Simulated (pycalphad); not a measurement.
All values are pycalphad results on the COST 507 light-alloy database (1999) (1 atm), not direct measurements. The database dates from 1999; later assessments differ in places, in temperatures and in the compounds included. Phase fractions are per mole of atoms.

Q: Compare equilibrium and Scheil-Gulliver solidification of Zn-48.9Al (at.%).

A: Both start at the liquidus, 785 K. In full equilibrium the last liquid goes at 698 K (range 87 K), and at 650 K the alloy holds FCC_A1. With no diffusion in the solid (Scheil-Gulliver, steps of 2 K) the liquid lasts to an invariant point at 654 K (range 131 K), where the last 0.30 of it freezes; the solid then holds FCC_A1 0.79, HCP_ZN 0.21.

```csv
"last step ahead of the change, T (K)",liquid left there,liquid composition there (at.%),solids forming below it
785,1.00,48.9 Al,FCC_A1
654,0.30,11.7 Al,FCC_A1 + HCP_ZN
```
Solids once formed stay as they are in this model, so peritectic reactions do not proceed; the changes are located to one step.

FCC_A1 is fcc; HCP_ZN is hcp (Zn).
